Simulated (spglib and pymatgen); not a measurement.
**Nd3Pt2: one structure**

Given:

```yaml
crystal:
  lattice:
    - [4.49380, 2.59449, 5.69147]
    - [-4.49380, 2.59449, 5.69147]
    - [0.00000, -5.18899, 5.69147]
  atoms:
    - { symbol: Nd, position: [0.00000, 0.00000, 0.00000] }
    - { symbol: Nd, position: [0.80123, 0.80123, 0.80123] }
    - { symbol: Nd, position: [0.19877, 0.19877, 0.19877] }
    - { symbol: Nd, position: [0.60390, 0.33314, 0.83840] }
    - { symbol: Nd, position: [0.39610, 0.66686, 0.16160] }
    - { symbol: Nd, position: [0.83840, 0.60390, 0.33314] }
    - { symbol: Nd, position: [0.16160, 0.39610, 0.66686] }
    - { symbol: Nd, position: [0.33314, 0.83840, 0.60390] }
    - { symbol: Nd, position: [0.66686, 0.16160, 0.39610] }
    - { symbol: Pt, position: [0.95723, 0.16655, 0.58827] }
    - { symbol: Pt, position: [0.04277, 0.83345, 0.41173] }
    - { symbol: Pt, position: [0.58827, 0.95723, 0.16655] }
    - { symbol: Pt, position: [0.41173, 0.04277, 0.83345] }
    - { symbol: Pt, position: [0.16655, 0.58827, 0.95723] }
    - { symbol: Pt, position: [0.83345, 0.41173, 0.04277] }
```

Task: Determine the space group and list the independent atoms.

Result: Trigonal, point group -3, Pearson symbol hR15; the primitive cell holds 15 atoms. Sites, in one of the equivalent choices of origin:

Space group R-3, hexagonal axes (No. 148); a = 8.988 Å, b = 8.988 Å, c = 17.074 Å, α = 90.00°, β = 90.00°, γ = 120.00°

| atom | site | symmetry | x | y | z |
|---|---|---|---|---|---|
| Nd | 3a | -3. | 0.0000 | 0.0000 | 0.0000 |
| Nd | 6c | 3. | 0.0000 | 0.0000 | 0.1988 |
| Nd | 18f | 1 | 0.0867 | 0.4080 | 0.0749 |
| Pt | 18f | 1 | 0.3509 | 0.0708 | 0.2374 |

Coordinates from mp-1103985 of the Materials Project (computed, not measured). (spglib and pymatgen; tolerance 0.01 Å.)
